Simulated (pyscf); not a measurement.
9 silicon, germanium or tin steps of one kind (four-centre exchange, closed-shell): reaction energy in kJ/mol, from the separated reactants or the lowest minimum found. Single points on ωB97X-D3(BJ)/def2-SVP structures (PySCF, gas phase). Functionals in def2-TZVP; the last column is ωB97M-D3(BJ)/def2-TZVP. Rows were drawn at random from the steps of this kind and element class whose saddle was verified and whose references are stable.

```csv
step,PBE,M06-2X,r²SCAN,ωB97M-D3(BJ)
H₃Ge–O–GeH₃ + HCl → Cl–GeH₃ + HO–GeH₃,-46.6,-36.0,-41.5,-41.7
HO–Si(Cl)(Cl)–Cl + HF → HO–Si(F)(Cl)–Cl + HCl,-50.5,-55.0,-56.1,-53.9
H₃Si–S–SiH₃ + HF -> F–SiH₃ + H₃Si–SH,-64.2,-71.7,-69.9,-70.6
H₂N–SiH(NH₂)–NH₂ + SiH₄ → H₂N–SiH(NH₂)–NH–SiH₃ + H₂,___,-43.3,-33.8,-32.4
H₃Ge–SeH + HF → F–GeH₂–SeH + H₂,-47.8,-65.7,-54.9,-45.3
F–SiH₂–F + H₂O → HO–SiH(F)–F + H₂,-101.4,-119.3,-114.4,-107.1
F–C(F)(SiH₃)–O–SiH₃ + HF -> HO–C(F)(F)–SiH₃ + F–SiH₃,-55.3,-47.9,-53.4,-51.8
H₃C–CH₂–O–SiH₃ + HO–SiH₃ -> H₃C–CH₃ + HO–SiH₂–O–SiH₃,-201.3,-215.6,-213.0,-211.9
H₂N–SiH₂–NH₂ + H₂S → H₂N–SiH(NH₂)–SH + H₂,___,-60.1,-60.4,-52.9
```

### Question
Fill in the missing entries.

### Answer

- H₂N–SiH(NH₂)–NH₂ + SiH₄ → H₂N–SiH(NH₂)–NH–SiH₃ + H₂, PBE: -24.1
- H₂N–SiH₂–NH₂ + H₂S → H₂N–SiH(NH₂)–SH + H₂, PBE: -54.8

Differences from the last column (kJ/mol): PBE: mean +2.4, median +3.4, mean size 5.2, lower in 4 of 9; M06-2X: mean -5.2, median -3.7, mean size 7.3, lower in 7 of 9; r²SCAN: mean -3.3, median -1.6, mean size 3.5, lower in 7 of 9. PBE is closest for row 9 (1.9 kJ/mol apart) and farthest for row 8 (10.5 kJ/mol). PBE, r²SCAN and M06-2X carry no added dispersion term. The last column is a level with limits of its own. Elements up to Kr have no core potential and no relativistic terms here.
